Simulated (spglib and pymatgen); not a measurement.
Space group Fm-3m (No. 225); a = b = c = 8.271 Å, α = β = γ = 90.00°

```csv
atom,site,symmetry,x,y,z
K,8c,-43m,0.2500,0.2500,0.2500
Li,4b,m-3m,0.5000,0.5000,0.5000
Pd,4a,m-3m,0.0000,0.0000,0.0000
F,24e,4m.m,0.0000,0.0000,0.2491
```

**Question.** List all atoms of the conventional cell.

**Answer.** 40 atoms, in fractional coordinates:

```tsv
atom	x	y	z
K	0.2500	0.2500	0.2500
K	0.2500	0.2500	0.7500
K	0.2500	0.7500	0.2500
K	0.2500	0.7500	0.7500
K	0.7500	0.2500	0.2500
K	0.7500	0.2500	0.7500
K	0.7500	0.7500	0.2500
K	0.7500	0.7500	0.7500
Li	0.0000	0.0000	0.5000
Li	0.0000	0.5000	0.0000
Li	0.5000	0.0000	0.0000
Li	0.5000	0.5000	0.5000
Pd	0.0000	0.0000	0.0000
Pd	0.0000	0.5000	0.5000
Pd	0.5000	0.0000	0.5000
Pd	0.5000	0.5000	0.0000
F	0.0000	0.0000	0.2491
F	0.0000	0.0000	0.7509
F	0.0000	0.2491	0.0000
F	0.0000	0.2509	0.5000
F	0.0000	0.5000	0.2509
F	0.0000	0.5000	0.7491
F	0.0000	0.7491	0.5000
F	0.0000	0.7509	0.0000
F	0.2491	0.0000	0.0000
F	0.2491	0.5000	0.5000
F	0.2509	0.0000	0.5000
F	0.2509	0.5000	0.0000
F	0.5000	0.0000	0.2509
F	0.5000	0.0000	0.7491
F	0.5000	0.2491	0.5000
F	0.5000	0.2509	0.0000
F	0.5000	0.5000	0.2491
F	0.5000	0.5000	0.7509
F	0.5000	0.7491	0.0000
F	0.5000	0.7509	0.5000
F	0.7491	0.0000	0.5000
F	0.7491	0.5000	0.0000
F	0.7509	0.0000	0.0000
F	0.7509	0.5000	0.5000
```

Structure: Materials Project mp-1111924, relaxed with DFT. (spglib and pymatgen; tolerance 0.01 Å.)
